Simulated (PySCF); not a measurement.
Gas-phase reaction: i-Si4H10 = 2 SiH3 + 2 SiH2

Method: PySCF energies plus ideal-gas RRHO corrections (1 bar). † marks an energy on the PBE0/def2-TZVP geometry and frequencies; other levels use their own. MP2 and CCSD(T) freeze the core. 6-31G* has spherical d functions here. Open shells (unrestricted): SiH3 (multiplicity 2); the rest are closed-shell singlets. B3LYP is the form with VWN-RPA correlation. MP2 isn't extrapolated to the basis-set limit; its ΔH°(298 K) is 768.8 kJ in def2-SVP and 799.1 kJ in def2-TZVPP. CCSD(T) isn't extrapolated to the basis-set limit. The harmonic model lacks anharmonicity and excited electronic states, which grow with temperature; levels with a mode under 35 cm⁻¹ are left out. Internal rotation in i-Si4H10 is treated as a harmonic vibration of one conformer, which makes the entropy rough.

```
level               ΔE electronic, kJ  ΔH°(298 K), kJ  ΔS°(298 K), J/K  ΔG°(2500 K), kJ
------------------  -----------------  --------------  ---------------  ---------------
B3LYP/6-31G*                      770             734              439             -264
CCSD(T)/def2-SVP†                 768             733              440             -265
HF/6-31G*                         673             636              444             -379
HF/def2-TZVP†                     673             637              440             -361
MP2/def2-SVP†                     804             769              440             -229
PBE/def2-SVP                      827             792              440             -204
PBE/def2-TZVP†                    821             785              440             -212
PBE0/def2-TZVP                    835             800              440             -198
r2SCAN/def2-TZVP†                 845             809              440             -188
LDA/def2-TZVP†                    929             894              440             -104
ωB97M-V/def2-TZVP†                812             777              440             -221
```
ΔH° is lowest at HF/6-31G* and highest at LDA/def2-TZVP†. No reference value is set beside these.
